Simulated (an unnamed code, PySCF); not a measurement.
Members of the series Al-XY, Y = fluoro; each row names its spin state. All species are isolated molecules in the gas phase. One relaxed conformer stands for each flexible species; it need not be the lowest. Strings in code marks are SMILES.

Quantity: adiabatic spin-state energy, in kcal/mol. HF references are unrestricted for open shells and restricted for singlets. The restricted reference of `[F][Al-][Cl]`, `[OH][Al-][F]` and `[F][AlH-]` is unstable towards unrestricted orbitals. Levels without diffuse functions put anions too high.

Level 1: frozen-core CCSD(T)/aug-cc-pVQZ // PBE0-D3(BJ)/def2-TZVPD (unnamed code)
Level 2: SVWN5/6-31G* // PBE0-D3(BJ)/def2-TZVPD (PySCF)
Level 3: frozen-core MP2/6-31G* // PBE0-D3(BJ)/def2-TZVPD (PySCF)
Level 4: HF/3-21G // PBE0-D3(BJ)/def2-TZVPD (PySCF)

```csv
species,level 1,level 2,level 3,level 4
`[F][AlH-]`: multiplicity 3 minus multiplicity 1,24.7,27.7,23.1,17.1
`[OH][Al-][F]`: multiplicity 3 minus multiplicity 1,42.5,50.3,45.3,39.5
`[F][Al-][Cl]`: multiplicity 3 minus multiplicity 1,44.8,51.3,44.8,39.8
```
